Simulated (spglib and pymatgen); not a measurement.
An unreduced description of a crystal follows.

```
DyFeGe2
1.0
   -2.08150    -8.14368    -4.32332
    0.00000     0.00000     4.32332
   -2.08150     8.14368    -4.32332
Dy Fe Ge
2 2 4
Direct
  0.53730   0.40994   0.98429
  0.74936   0.90994   0.77223
  0.32786   0.40994   0.19373
  0.95880   0.90994   0.56279
  0.09953   0.90994   0.42206
  0.89601   0.40994   0.62558
  0.18713   0.40994   0.33446
  0.39065   0.90994   0.13094
```

Task: What is the symmetry of this crystal? Give space group, standard cell and sites.

Result: Orthorhombic, point group mmm, Pearson symbol oS16; the primitive cell holds 8 atoms. Sites, in one of the equivalent choices of origin:

Space group Cmcm (No. 63); a = 4.1630 Å, b = 16.2874 Å, c = 4.3233 Å, α = 90.00°, β = 90.00°, γ = 90.00°

| atom | site | symmetry | x | y | z |
|---|---|---|---|---|---|
| Dy | 4c | m2m | 0.0000 | 0.1060 | 0.2500 |
| Fe | 4c | m2m | 0.0000 | 0.3155 | 0.2500 |
| Ge | 4c | m2m | 0.0000 | 0.4562 | 0.2500 |
| Ge | 4c | m2m | 0.0000 | 0.7473 | 0.2500 |

Coordinates from mp-1080645 of the Materials Project (computed, not measured). By spglib and pymatgen, symprec 0.01 Å.
